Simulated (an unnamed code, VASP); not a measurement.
## HfTe in two plane-wave programs

Aim: how closely do two programs agree when they are given the same cell, functional and k mesh? The cell is generated by rule, not measured, and may not be a known phase. The cell is taken from a series of runs on this material, whose earlier steps may have relaxed, scaled, displaced or heated it; both programs get it as it stands.

Program: the unnamed code. Level of theory: plane waves, with VASP 6.6.1 beside it; PBE with D4. Results are calculated unless marked as measured.

The structure was built from a prototype and need not be the compound's stable phase.

## 1. Set-up

The structure is cubic, space group Fm-3m (No. 225). The conventional cell has a = 5.778 Å, b = 5.778 Å, c = 5.778 Å, α = 90.00°, β = 90.00°, γ = 90.00°. Nearest to Hf lie 6 Te at 2.89 Å. Nearest to Te lie 6 Hf at 2.89 Å. Farther neighbours and most contacts between anions are not listed.

## 2. VASP: zone-centre phonons, PBE with D4

Second derivatives magnify differences that forces hide, and they need a tight electronic threshold.

Lines of VASP's logs that name or quote its potential files are left out.

INCAR

```
SYSTEM = HfTe
PREC = Accurate
ENCUT = 500
EDIFF = 1E-08
NELM = 120
ISMEAR = 1
SIGMA = 0.2
LREAL = .FALSE.
ALGO = Normal
GGA = PE
IVDW = 13
NBANDS = 14
LASPH = .TRUE.
LORBIT = 11
LWAVE = .FALSE.
LCHARG = .FALSE.
ISIF = 2
IBRION = 6
NFREE = 2
POTIM = 0.015
NSW = 1
GGA_COMPAT = .FALSE.
KPAR = 2
```

POSCAR

```
HfTe
1.0
    0.0000000000      2.8891434731      2.8891434731
    2.8891434731      0.0000000000      2.8891434731
    2.8891434731      2.8891434731      0.0000000000
Hf Te
1 1
Direct
    0.0000000000      0.0000000000      0.0000000000
    0.5000000000      0.5000000000      0.5000000000
```

KPOINTS

```
Automatic mesh
0
Gamma
12 12 12
0 0 0
```

Potentials, in the order of the species: Hf_pv and Te (PBE family, release 64).

On the command line:

```
$ mpirun -np 2 vasp_std
```

Numbers of over 12 decimals in the logs are rounded to 6 here.

The log of the run:

```text
[banner, memory and clock lines left out]
running    2 mpi-ranks, on    1 nodes
 distrk:  each k-point on    1 cores,    2 groups
 distr:  one band on    1 cores,    1 groups

 POSCAR found type information on POSCAR HfTe
 POSCAR found :  2 types and       2 ions
 LDA part: xc-table for (Slater+PW92), standard interpolation
 POSCAR, INCAR and KPOINTS ok, starting setup
 FFT: planning ... GRIDC
 FFT: planning ... GRID_SOFT
 FFT: planning ... GRID
 WAVECAR not read
 entering main loop
       N       E                     dE             d eps       ncg     rms          rms(c)
DAV:   1     0.437197414023E+02    0.43720E+02   -0.74682E+03  2016   0.973E+02
DAV:   2    -0.116317473026E+02   -0.55351E+02   -0.52199E+02  2642   0.196E+02
DAV:   3    -0.138445957250E+02   -0.22128E+01   -0.21911E+01  2562   0.299E+01
DAV:   4    -0.138711641563E+02   -0.26568E-01   -0.26556E-01  2502   0.411E+00
DAV:   5    -0.138716638152E+02   -0.49966E-03   -0.49961E-03  2746   0.500E-01    0.314E+01
DAV:   6    -0.134150149773E+02    0.45665E+00   -0.82827E-01  2220   0.521E+00    0.209E+01
DAV:   7    -0.133945586910E+02    0.20456E-01   -0.34575E-01  2484   0.353E+00    0.252E+00
DAV:   8    -0.133770033639E+02    0.17555E-01   -0.72669E-02  2166   0.166E+00    0.355E-01
DAV:   9    -0.133770814208E+02   -0.78057E-04   -0.33053E-03  2472   0.429E-01    0.149E-01
DAV:  10    -0.133770924948E+02   -0.11074E-04   -0.13433E-04  2666   0.693E-02    0.690E-02
DAV:  11    -0.133770920272E+02    0.46761E-06   -0.49753E-05  2448   0.433E-02    0.384E-02
DAV:  12    -0.133770885244E+02    0.35028E-05   -0.70491E-06  2340   0.179E-02    0.523E-03
DAV:  13    -0.133770881568E+02    0.36762E-06   -0.49094E-07  2678   0.509E-03    0.203E-03
DAV:  14    -0.133770881092E+02    0.47617E-07   -0.20622E-08  2384   0.967E-04    0.140E-03
DAV:  15    -0.133770880718E+02    0.37375E-07   -0.64503E-10  1566   0.188E-04    0.232E-04
DAV:  16    -0.133770880643E+02    0.74788E-08   -0.37165E-10  1362   0.147E-04
   1 F= -.14167222E+02 E0= -.14168444E+02  d E =0.366430E-02
[...]
2 F= -.14166666E+02 E0= -.14167891E+02  d E =0.367497E-02
[...]
3 F= -.14166666E+02 E0= -.14167891E+02  d E =0.367493E-02
[...]
4 F= -.14166667E+02 E0= -.14167892E+02  d E =0.367493E-02
 Finite differences progress:
  Degree of freedom:   2/  2
  Displacement:        1/  2
  Total:               3/  4
 bond charge predicted
       N       E                     dE             d eps       ncg     rms          rms(c)
DAV:   1    -0.133760494401E+02    0.48191E-03   -0.26567E-01  5206   0.248E+00    0.484E-01
DAV:   2    -0.133765990538E+02   -0.54961E-03   -0.86515E-03  5752   0.526E-01    0.227E-01
DAV:   3    -0.133765284307E+02    0.70623E-04   -0.25680E-04  5528   0.122E-01    0.518E-02
DAV:   4    -0.133765313231E+02   -0.28924E-05   -0.28124E-05  5782   0.318E-02    0.294E-02
DAV:   5    -0.133765312801E+02    0.43015E-07   -0.12101E-06  5492   0.960E-03    0.158E-02
DAV:   6    -0.133765313491E+02   -0.69017E-07   -0.35073E-07  5944   0.476E-03    0.261E-03
DAV:   7    -0.133765313489E+02    0.17531E-09   -0.24987E-08  5764   0.101E-03
   5 F= -.14166667E+02 E0= -.14167892E+02  d E =0.367495E-02
 Finite differences progress:
  Degree of freedom:   2/  2
  Displacement:        2/  2
  Total:               4/  4
```

From OUTCAR (step 2):

```text
ion  position               nearest neighbor table
   1  0.000  0.000  0.000-   2 2.89   2 2.89   2 2.89   2 2.89   2 2.89   2 2.89
   2  0.500  0.500  0.500-   1 2.89   1 2.89   1 2.89   1 2.89   1 2.89   1 2.89

  LATTYP: Found a face centered cubic cell.
 ALAT       =     5.7782869462

 Subroutine GETGRP returns: Found 48 space group operations
 (whereof 48 operations were pure point group operations)

The static configuration has the point symmetry O_h .

 Found     72 irreducible k-points:

   k-points           NKPTS =     72   k-points in BZ     NKDIM =     72   number of bands    NBANDS=     14

   dimension x,y,z NGX =    30 NGY =   30 NGZ =   30
   dimension x,y,z NGXF=    60 NGYF=   60 NGZF=   60

   ENCUT  =  500.0 eV  36.75 Ry    6.06 a.u.   7.45  7.45  7.45*2*pi/ulx,y,z

   NELECT =      16.0000    total number of electrons

 k-points in reciprocal lattice and weights: Automatic mesh
   0.00000000  0.00000000  0.00000000       0.001
   0.08333333  0.00000000  0.00000000       0.005
   0.16666667  0.00000000  0.00000000       0.005
   0.25000000  0.00000000  0.00000000       0.005
   0.33333333  0.00000000  0.00000000       0.005
   0.41666667  0.00000000  0.00000000       0.005
   0.50000000  0.00000000  0.00000000       0.002
   0.08333333  0.08333333  0.00000000       0.003
   0.16666667  0.08333333  0.00000000       0.014
[...]
-0.33333333  0.50000000  0.16666667       0.007
  -0.25000000  0.50000000  0.25000000       0.003

 average (electrostatic) potential at core
       1 -35.4565       2 -87.4835

 E-fermi :   8.3739

 k-point     1 :       0.0000    0.0000    0.0000
  band No.  band energies     occupation
    ...
      8       7.2992      2.00000
      9       7.3019      2.00000
     10       7.3019      2.00000
     11       7.8996      2.00404
     12       7.9032      2.00434
     13       9.9655     -0.00000
     14      13.8909      0.00000

 k-point     2 :       0.0833    0.0000    0.0000
  band No.  band energies     occupation
    ...
      6       5.7629      2.00000
      7       5.7646      2.00000
      8       7.4467      2.00000
      9       7.4480      2.00000
     10       7.5885      2.00000
     11       8.4468      0.42651
     12       8.4493      0.40926
     13      10.5399     -0.00000
     14      14.1406      0.00000

 k-point     3 :       0.1667    0.0000    0.0000
  band No.  band energies     occupation
    ...
      6       5.0433      2.00000
      7       5.0439      2.00000
      8       7.7303      2.00005
      9       7.7308      2.00005
     10       7.8026      2.00041
     11       9.5340     -0.00000
     12       9.5353     -0.00000
     13      11.7705     -0.00000
     14      14.6268      0.00000

  DFT-D4 for vdW energy calculation

  Edisp (eV):   -0.79014

  Total      -0.08491    -0.09659    -0.09659     0.00000     0.00000     0.00000
  in kB      -2.82065    -3.20845    -3.20845     0.00000     0.00000     0.00000
  external pressure =       -3.08 kB  Pullay stress =        0.00 kB

  energy-cutoff  :      500.00
  volume of cell :       48.23
      direct lattice vectors                 reciprocal lattice vectors
     0.000000000  2.889143473  2.889143473    -0.173061672  0.173061672  0.173061672
     2.889143473  0.000000000  2.889143473     0.173061672 -0.173061672  0.173061672
     2.889143473  2.889143473  0.000000000     0.173061672  0.173061672 -0.173061672

 POSITION                                       TOTAL-FORCE (eV/Angst)
 -----------------------------------------------------------------------------------
      0.00000      0.00000      0.00000        -0.073974      0.000000      0.000000
      2.87414      2.88914      2.88914         0.073974      0.000000      0.000000
 -----------------------------------------------------------------------------------
    total drift:                                0.000018     -0.000000     -0.000000

  FREE ENERGIE OF THE ION-ELECTRON SYSTEM (eV)
  ---------------------------------------------------
  free  energy   TOTEN  =       -14.1666674287 eV

  energy  without entropy=      -14.1703423824  energy(sigma->0) =      -14.16789241

 Eigenvectors and eigenvalues of the dynamical matrix
 ----------------------------------------------------

   1 f  =    4.025808 THz    25.294900 2PiTHz  134.286514 cm-1    16.649398 meV
             X         Y         Z           dx          dy          dz
      0.000000  0.000000  0.000000     0.645783   -0.000000    0.000000
      2.889143  2.889143  2.889143    -0.763521    0.000000    0.000000

   2 f  =    4.025808 THz    25.294900 2PiTHz  134.286514 cm-1    16.649398 meV
             X         Y         Z           dx          dy          dz
      0.000000  0.000000  0.000000    -0.000000   -0.645783    0.000000
      2.889143  2.889143  2.889143     0.000000    0.763521    0.000000

   3 f  =    4.025808 THz    25.294900 2PiTHz  134.286514 cm-1    16.649398 meV
             X         Y         Z           dx          dy          dz
      0.000000  0.000000  0.000000     0.000000    0.000000   -0.645783
      2.889143  2.889143  2.889143     0.000000    0.000000    0.763521

   4 f/i=    0.000673 THz     0.004227 2PiTHz    0.022442 cm-1     0.002782 meV
             X         Y         Z           dx          dy          dz
      0.000000  0.000000  0.000000     0.000000    0.000000    0.763521
      2.889143  2.889143  2.889143     0.000000    0.000000    0.645783

   5 f/i=    0.000673 THz     0.004227 2PiTHz    0.022442 cm-1     0.002782 meV
             X         Y         Z           dx          dy          dz
      0.000000  0.000000  0.000000    -0.496426   -0.580108    0.000000
      2.889143  2.889143  2.889143    -0.419875   -0.490653    0.000000

   6 f/i=    0.000673 THz     0.004227 2PiTHz    0.022442 cm-1     0.002782 meV
             X         Y         Z           dx          dy          dz
      0.000000  0.000000  0.000000    -0.580108    0.496426    0.000000
      2.889143  2.889143  2.889143    -0.490653    0.419875    0.000000

 ELASTIC MODULI CONTR FROM IONIC RELAXATION (kBar)
 Direction    XX          YY          ZZ          XY          YZ          ZX
 --------------------------------------------------------------------------------
 XX           0.0000      0.0000      0.0000      0.0000      0.0000      0.0000
 YY           0.0000      0.0000      0.0000      0.0000      0.0000      0.0000
 ZZ           0.0000      0.0000      0.0000      0.0000      0.0000      0.0000
 XY           0.0000      0.0000      0.0000      0.0000      0.0000      0.0000
 YZ           0.0000      0.0000      0.0000      0.0000      0.0000      0.0000
 ZX           0.0000      0.0000      0.0000      0.0000      0.0000      0.0000
 --------------------------------------------------------------------------------

 total charge
# of ion       s       p       d       tot
------------------------------------------
    1        0.269   6.261   1.676   8.206
    2        1.328   2.112   0.100   3.540
--------------------------------------------------
tot          1.597   8.373   1.776  11.747

[... 3 further parts left out ...]
```

CONTCAR:

```
HfTe
   1.00000000000000
     0.0000000000000000    2.8891434730999999    2.8891434730999999
     2.8891434730999999    0.0000000000000000    2.8891434730999999
     2.8891434730999999    2.8891434730999999    0.0000000000000000
  Hf              Te
     1     1
Direct
     0.0000000000000000    0.0000000000000000    0.0000000000000000
     0.5025959250794675    0.4974040749205325    0.4974040749205325
```

The last energy, forces, stress and levels in OUTCAR belong to the last displaced cell, not to the cell of POSCAR. Harder data sets than Hf_pv exist (the GW ones), and pressures, volumes and forces can shift noticeably with them.

Levels, forces or a CONTCAR printed for this step are those of its last displaced cell, not of the structure at rest.

(Continued in part 2 of 2.)

[Lines on the potential files, build, host, timing and source positions are cut from VASP's logs without a mark.]

[Logs are printed without paths, hosts, clocks, repeated set-up lines and the standing remarks that a program may print on its own settings, such as how far it seeks lower states.]

[Hosts, paths, dates, database ids (printed as entryN), source tags and the programs' standing remarks are cut or masked in the printed files.]

[VASP runs that did not converge can be left out without a line of their own.]
